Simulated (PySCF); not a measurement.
Delta-SCF ions had no search for a lower state. Excitations are Tamm–Dancoff values on a coarser integration grid. The basis has no diffuse functions, so Rydberg states are missing or too high.

Z-matrix (Å, degrees):
```
Ge
Br 1 2.2836
Br 1 2.2836 2 109.47
Br 1 2.2836 2 109.47 3 -120.00
Br 1 2.2836 2 109.47 4 -120.00
```
Charge 0, spin multiplicity 1.

Problem. Estimate the dipole moment, brightest of the four lowest singlets (TDA), vertical ionisation energy (Delta-SCF), HOMO–LUMO gap and HOMO that PySCF with PBE0-D3(BJ)/def2-TZVP // PBE0-D3(BJ)/def2-SVP returns for this input.

Solution. 
* **dipole moment**: 0.00 D
* **brightest of the four lowest singlets (TDA)**: 5.30 eV
* **vertical ionisation energy (Delta-SCF)**: 10.56 eV
* **HOMO–LUMO gap**: 5.91 eV
* **HOMO**: -8.80 eV
